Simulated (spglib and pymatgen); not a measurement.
Ce6Mg23As in Fm-3m

Space group Fm-3m (No. 225); a = b = c = 14.540 Å, α = β = γ = 90.00°

| atom | site | symmetry | x | y | z |
|---|---|---|---|---|---|
| Ce | 24e | 4m.m | 0.0000 | 0.0000 | 0.2048 |
| Mg | 32f | .3m | 0.1717 | 0.1717 | 0.1717 |
| Mg | 32f | .3m | 0.3775 | 0.3775 | 0.3775 |
| Mg | 24d | m.mm | 0.0000 | 0.2500 | 0.2500 |
| Mg | 4b | m-3m | 0.5000 | 0.5000 | 0.5000 |
| As | 4a | m-3m | 0.0000 | 0.0000 | 0.0000 |

**Question.** What layers does a cut along (110) meet, and what is the surface unit cell?

**Answer.** Surface mesh 10.281 Å × 14.540 Å, angle 90.0°, area 149.49 Å². The stacking repeats (up to a lateral shift) every 5.141 Å. Layers (atoms within 0.1 Å grouped), per mesh:

| layer | height (Å) | atoms | gap to next (Å) |
|---|---|---|---|
| 1 | 0.00 | Mg11 As Ce2 | 1.61 |
| 2 | 1.61 | Mg2 | 0.50 |
| 3 | 2.11 | Ce2 | 0.46 |
| 4 | 2.57 | Mg8 | 0.46 |
| 5 | 3.04 | Ce2 | 0.50 |
| 6 | 3.53 | Mg2 | 1.61 |

The structure is the DFT-relaxed one (GGA, GGA+U or r2SCAN) of Materials Project entry mp-1192664. By spglib and pymatgen, symprec 0.01 Å.
